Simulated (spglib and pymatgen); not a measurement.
**TlIn in R-3m**

Space group R-3m, hexagonal axes (No. 166); a = b = 3.4128 Å, c = 16.7263 Å, α = β = 90.00°, γ = 120.00°

```json
[
 {"atom": "Tl", "site": "3b", "symmetry": "-3m", "x": "0.0000", "y": "0.0000", "z": "0.5000"},
 {"atom": "In", "site": "3a", "symmetry": "-3m", "x": "0.0000", "y": "0.0000", "z": "0.0000"}
]
```

The cell is strained by +2 % along [001]; perpendicular directions and fractional coordinates are kept.

Question: Give the symmetry of the changed crystal and its independent sites.

Answer: Trigonal, point group -3m (order 12, from 12), Pearson symbol hR2. Sites in one of the equivalent settings:

Space group R-3m, hexagonal axes (No. 166); a = 3.413 Å, b = 3.413 Å, c = 17.061 Å, α = 90.00°, β = 90.00°, γ = 120.00°

| atom | site | symmetry | x | y | z |
|---|---|---|---|---|---|
| Tl | 3b | -3m | 0.0000 | 0.0000 | 0.5000 |
| In | 3a | -3m | 0.0000 | 0.0000 | 0.0000 |

Structure: Materials Project mp-1216527, relaxed with DFT. Worked out with spglib and pymatgen to 0.01 Å.
